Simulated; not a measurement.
Band structure of LaPdO4 (P1, 6 atoms in the cell).

```xyz
6
Lattice="1.9288 1.1136 6.0043 -1.9288 1.1136 6.0043 0.0000 -2.2272 6.0043" Properties=species:S:1:pos:R:3 pbc="T T T"
La     0.0020     0.0030    -0.0182
Pd    -0.0779    -0.0126     9.0418
O     -0.0471     0.0039    11.0044
O      0.0605    -0.0053     7.0152
O     -0.0611     0.0280     2.7812
O      0.1236    -0.0169    15.2076
```

Method of the run: PBEsol, PAW files made with PBE (plane waves).

Settings: basis.ecutwfc = 420 eV; kpoints.mp_grid.grid = 5 5 5; hamiltonian.xc = pbesol; hamiltonian.pseudopotentials = {kind: paw} (the program's default PAW files); scf.occupations.method = gaussian; scf.occupations.width = 0.272 eV; kpoints.band_path.path = [[0.0, 0.0, 0.0], [0.5, 0.0, 0.0], [0.5, 0.18959962, -0.18959962]]; kpoints.band_path.npoints = 8.

The starting cell comes from a database of computed structures (which also holds hypothetical and non-ambient phases and stackings), without a prior relaxation at this level. Its atoms were displaced at random from the sites of space group no. 166. Spin polarisation is off; with an odd number of electrons in the cell that forces a metal, and a magnetic state may lie lower.

Levels in eV from the Fermi level, bands 24 to 31:
```json
[
 {"point": "Γ", "24": "-1.20", "25": "-0.92", "26": "-0.34", "27": "0.24", "28": "0.33", "29": "1.00", "30": "4.72", "31": "5.04"},
 {"point": "L", "24": "-1.02", "25": "-0.73", "26": "-0.34", "27": "-0.15", "28": "1.41", "29": "1.99", "30": "4.79", "31": "4.85"},
 {"point": "B1", "24": "-1.03", "25": "-0.75", "26": "-0.33", "27": "-0.26", "28": "0.22", "29": "1.52", "30": "4.72", "31": "4.79"}
]
```

Bands cross the Fermi level along this path, so the cell is metallic at this level.

Keys are those of the program.
